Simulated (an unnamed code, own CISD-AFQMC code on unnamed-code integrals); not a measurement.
F2Ge, SMILES `[F][Ge][F]` (lower singlet) (charge 0, multiplicity 1). This singlet lies 3.49 eV below the relaxed triplet at the level frozen-core CCSD(T)/cc-pVTZ // B3LYP-D3(BJ)/def2-TZVP (unnamed code).

Cartesian coordinates (Å):
SMILES: [F][Ge][F]
```xyz
3

F      1.3218    -0.3840     0.0000
Ge    -0.0017     0.7736     0.0000
F     -1.3202    -0.3896     0.0000
```
Charge 0, spin multiplicity 1.

Frozen-core correlation energies in cc-pVDZ at a geometry from B3LYP-D3(BJ)/def2-TZVP, on an HF energy of -2274.28931 Ha (<S^2> = 0.00). Wave-function levels are from the unnamed code, the walk from an own CISD-AFQMC code on the unnamed code integrals (time step 0.005/Ha, trial state from CCSD amplitudes, largest double 0.09).

```csv
level,correlation energy (mHa)
MP2,-469.1
CCSD,-478.7
CCSD(T),-489.0
CCSDT(Q),-490.9
```

Question: What correlation energy does phaseless AFQMC give, and where does it lie among these levels?

Answer: -489.7 ± 0.4 mHa (one standard error). AFQMC minus each level: MP2 -20.5 mHa, CCSD -10.9 mHa, CCSD(T) -0.7 mHa, CCSDT(Q) +1.2 mHa.
